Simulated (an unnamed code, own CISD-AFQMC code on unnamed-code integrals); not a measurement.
CHNSi, SMILES `[C-]#[N+][SiH]` (lower singlet) (charge 0, multiplicity 1). This singlet lies 1.39 eV below the relaxed triplet at the level composite: frozen-core CCSD(T) with HF/cc-pVQZ and the correlation energy extrapolated as X^-3 from cc-pVTZ and cc-pVQZ, plus CCSDT(Q) minus CCSD(T) in cc-pVDZ // PBE0-D3(BJ)/def2-TZVP (unnamed code).

Cartesian coordinates (Å):
```xyz
4

C      1.6316    -0.8674    -0.0887
N      0.6609    -0.2052    -0.1724
Si    -0.5822     1.0127    -0.3807
H     -1.7103     0.0598    -0.0050
```
Charge 0, spin multiplicity 1.

Frozen-core correlation energies in cc-pVDZ at a geometry from PBE0-D3(BJ)/def2-TZVP, on an HF energy of -381.77968 Ha (<S^2> = 0.00, restricted and unstable towards unrestricted orbitals). Wave-function levels are from the unnamed code, the walk from an own CISD-AFQMC code on the unnamed code integrals (time step 0.005/Ha, trial state from CCSD amplitudes, largest double 0.09).

```tsv
level	correlation energy (mHa)
MP2	-338.2
CCSD	-367.7
CCSD(T)	-382.8
CCSDT(Q)	-384.9
```

### Question
What correlation energy does phaseless AFQMC give, and where does it lie among these levels?

### Answer
-384.4 ± 0.4 mHa (one standard error). AFQMC minus each level: MP2 -46.2 mHa, CCSD -16.7 mHa, CCSD(T) -1.6 mHa, CCSDT(Q) +0.5 mHa.
